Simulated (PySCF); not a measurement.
Gas-phase reaction: TiOCl₂ + O ⇌ TiO₂ + Cl₂

Method: PySCF energies plus ideal-gas RRHO corrections (1 bar). The comparison is the NASA 1993 polynomial table, which mixes measured and estimated data. After a fit of one offset per element over all species, the range-separated, M06-2X, PBE0/def2-QZVP and CCSD(T)/def2-TZVPP enthalpies, where run, lie to one side of the table for TiOCl₂ (-50 kJ/mol): a fault of the table's entry, another state or a shared error of the levels is possible; this was not checked at source. S°(298 K) at PBE0/def2-TZVP differs from the NASA 1993 table for TiOCl₂ (+10 J/mol/K); whether the harmonic model or the table's entry is off was not settled. † marks an energy on the PBE0/def2-TZVP geometry and frequencies; other levels use their own. CCSD(T) freezes the core. 6-31G* has spherical d functions here. Open shells (unrestricted): O (multiplicity 3, electronic degeneracy 9); the rest are closed-shell singlets. Spin-orbit splitting is ignored; it lowers the true energy and changes the entropy of O. B3LYP is the form with VWN-RPA correlation. For this reaction the table lies outside the span of B3LYP, CCSD(T), M06-2X, MP2, PBE0, r2SCAN, ωB97M-V, ωB97X-V in their largest bases here; which side is off was not settled. CCSD(T) isn't extrapolated to the basis-set limit; its ΔH°(298 K) is 122.4 kJ in def2-SVP and 81.8 kJ in def2-TZVPP. The harmonic model lacks anharmonicity and excited electronic states, which grow with temperature; levels with a mode under 35 cm⁻¹ are left out. Soft modes under 120 cm⁻¹ make the harmonic entropy rough for TiOCl₂. The table's entry may be an old estimate for TiOCl₂, TiO₂ (not checked at source). Warning, large T1 diagnostic: TiO₂, TiOCl₂ (CCSD(T)/def2-SVP†, CCSD(T)/def2-TZVPP†).

ΔH° and ΔS° at 298 K: table -9 kJ, 1 J/K; B3LYP/def2-TZVP† 47 kJ, -12 J/K; CCSD(T)/def2-SVP† 122 kJ, -12 J/K; CCSD(T)/def2-TZVPP† 82 kJ, -12 J/K; HF/6-31G* 387 kJ, -4 J/K.

Question: With the heat capacities included, give log10 K at 600, 800, 1000, 1800, 2500 K for each.

Answer: 
```
T (K)  table  B3LYP/def2-TZVP†  CCSD(T)/def2-SVP†  CCSD(T)/def2-TZVPP†  HF/6-31G*
-----  -----  ----------------  -----------------  -------------------  ---------
600      0.7              -4.8              -11.4                 -7.9      -34.0
800      0.4              -3.9               -8.8                 -6.2      -25.7
1000     0.2              -3.4               -7.3                 -5.2      -20.8
1800    -0.3              -2.5               -4.7                 -3.6      -12.0
2500    -0.5              -2.3               -3.9                 -3.0       -9.0
```
Ten kJ in ΔG° is worth 0.87 decades in K at 600 K and 0.21 at 2500 K. Holding ΔH° and ΔS° at their 298 K values would give 0.2 (table), -1.6 (B3LYP/def2-TZVP†), -3.2 (CCSD(T)/def2-SVP†) at 2500 K.
